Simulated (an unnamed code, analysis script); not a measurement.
```
! title: Stoner picture of VO2
! method: PBEsol with U = 3.2 eV on V d (ortho-atomic projectors), PAW set soft_1 (files made for PBE); collinear runs at fixed total moment and in a field on the spins (and 4 further levels or steps)
! program: the unnamed code and analysis script 1
! settings of one run: cutoff 420 eV, 9×9×13 k-mesh, Fermi-Dirac occupations, smearing width 0.02 eV
! notes: The database entry behind the starting cell differs from later determinations by our own check (a about 0.6 % short). In doubt: warnings of the run leave room for a lower electronic state (unnamed code, analysis script), so energies may not be the lowest and differences between runs may mislead. The program’s warnings: filled band counts differ across k points, look outside group and minimisation memory short. Among the fixed moments, E(M) falls 1022 meV below the state without spin and is lowest near 1.909 μB on this grid.
! state of the free run: ferromagnetic
! net moment of the free run: 2 μB
! energy of the free run from the state without spin: -1061 meV a cell
! lowest of the fixed moments tried: M = 1.909 μB, -1022 meV
! dM/dB between 0 and 100 T: 0 μB a cell per 1000 T
CELL_PARAMETERS angstrom
4.53000 0.00000 0.00000
0.00000 4.53000 0.00000
0.00000 0.00000 2.86900
ATOMIC_POSITIONS crystal
V 0.00000 0.00000 0.00000
V 0.50000 0.50000 0.50000
O 0.30500 0.30500 0.00000
O 0.19500 0.80500 0.50000
O 0.69500 0.69500 0.00000
O 0.80500 0.19500 0.50000
```

Measured cost of this study's runs, whether or not they are used above (unnamed code, VO2, 6 atoms, cutoff 420 eV), on shared hosts:

| run | level | k-mesh | hardware | runs | wall time |
| --- | --- | --- | --- | --- | --- |
| SCF | PBEsol+U, spin-polarised | 4×4×7 | 4 threads of Intel Xeon Platinum 8375C at 2.90GHz (Ice Lake) | 1 | 37 s |
| SCF, from a saved state | PBEsol+U, spin-polarised | 9×9×13 | 4 threads of Intel Xeon Platinum 8375C at 2.90GHz (Ice Lake) | 1 | 55 s |
| SCF | PBEsol+U | 9×9×13 | 1 thread of Intel Xeon Platinum 8375C at 2.90GHz (Ice Lake) | 2 | 11 s each |
| SCF | PBEsol+U, spin-polarised | 9×9×13 | 1 thread of Intel Xeon Platinum 8375C at 2.90GHz (Ice Lake) | 15 | 70 s to 15 min each |
| SCF (stopped at its time limit) | PBEsol+U, spin-polarised | 9×9×13 | 1 thread of Intel Xeon Platinum 8375C at 2.90GHz (Ice Lake) | 1 | 16 min |

Each time is that of one step. Some steps read the files of earlier runs, which need not all be listed here.

[Logs and program files are shortened in this print: banners, set-up blocks, solver, clock and traceback lines can be left out without a mark of their own.]

[Logs are printed without paths, hosts, clocks, repeated set-up lines and the standing remarks that a program may print on its own settings, such as how far it seeks lower states.]

[Hosts, paths, dates, database ids (printed as entryN), source tags and the programs' standing remarks are cut or masked in the printed files.]
